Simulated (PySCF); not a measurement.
Gas-phase reaction: 2 GeO + 4 C3H8 = Ge(CH3)4 + GeO2 + 4 C2H5

Energies from PySCF, thermal terms from the rigid-rotor harmonic-oscillator model, ideal gas at 1 bar. † marks an energy on the PBE0/def2-TZVP geometry and frequencies; other levels use their own. MP2 freezes the core. 6-31G* has spherical d functions here. Open shells (unrestricted): C2H5 (multiplicity 2); the rest are closed-shell singlets. B3LYP is the form with VWN-RPA correlation. Ge: all electrons, no relativistic terms. GeO2: computed as isolated molecules; such fragments, hydroxides, amides, oligomers or adducts are transient or little studied in the gas. MP2 isn't extrapolated to the basis-set limit.

```tsv
level	ΔH°(298 K), kJ
B3LYP/6-31G*	821
B3LYP/def2-TZVP†	…
BLYP/def2-TZVP†	743
M06-2X/def2-TZVP†	729
MP2/def2-SVP†	…
PBE/def2-SVP	…
PBE/def2-TZVP†	728
PBE0/def2-SVP†	753
r2SCAN/def2-TZVP†	648
LDA/def2-TZVP†	817
ωB97M-V/def2-TZVP†	…
```

Q: What belongs in the gaps?

A: 
- B3LYP/def2-TZVP†, ΔH°(298 K), kJ: 739
- MP2/def2-SVP†, ΔH°(298 K), kJ: 834
- PBE/def2-SVP, ΔH°(298 K), kJ: 778
- ωB97M-V/def2-TZVP†, ΔH°(298 K), kJ: 770
